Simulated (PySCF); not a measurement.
Gas-phase reaction: HBNH + NH3 ⇌ BH3 + 2 NH

Computed with PySCF and rigid-rotor harmonic-oscillator thermochemistry at 1 bar. † marks an energy on the PBE0/def2-TZVP geometry and frequencies; other levels use their own. MP2 and CCSD(T) freeze the core. 6-31G* has spherical d functions here. Open shells (unrestricted): NH (multiplicity 3); the rest are closed-shell singlets. B3LYP is the form with VWN-RPA correlation. HBNH: computed as isolated molecules; such fragments, hydroxides, amides, oligomers or adducts are transient or little studied in the gas. MP2 isn't extrapolated to the basis-set limit. CCSD(T) isn't extrapolated to the basis-set limit.

```json
[
 {"level": "B3LYP/6-31G*", "ΔH°(298 K), kJ": "743"},
 {"level": "B3LYP/def2-TZVP†", "ΔH°(298 K), kJ": "___"},
 {"level": "CCSD(T)/def2-TZVPP†", "ΔH°(298 K), kJ": "775"},
 {"level": "HF/6-31G*", "ΔH°(298 K), kJ": "395"},
 {"level": "HF/def2-TZVP†", "ΔH°(298 K), kJ": "434"},
 {"level": "MP2/def2-SVP†", "ΔH°(298 K), kJ": "___"},
 {"level": "PBE/def2-SVP", "ΔH°(298 K), kJ": "848"},
 {"level": "PBE0/def2-QZVP†", "ΔH°(298 K), kJ": "796"},
 {"level": "LDA/def2-TZVP†", "ΔH°(298 K), kJ": "___"},
 {"level": "ωB97M-V/def2-TZVP†", "ΔH°(298 K), kJ": "___"},
 {"level": "ωB97X-V/def2-TZVP†", "ΔH°(298 K), kJ": "793"}
]
```

Problem. Complete the blanks.

Solution. 
- B3LYP/def2-TZVP†, ΔH°(298 K), kJ: 785
- MP2/def2-SVP†, ΔH°(298 K), kJ: 804
- LDA/def2-TZVP†, ΔH°(298 K), kJ: 995
- ωB97M-V/def2-TZVP†, ΔH°(298 K), kJ: 807
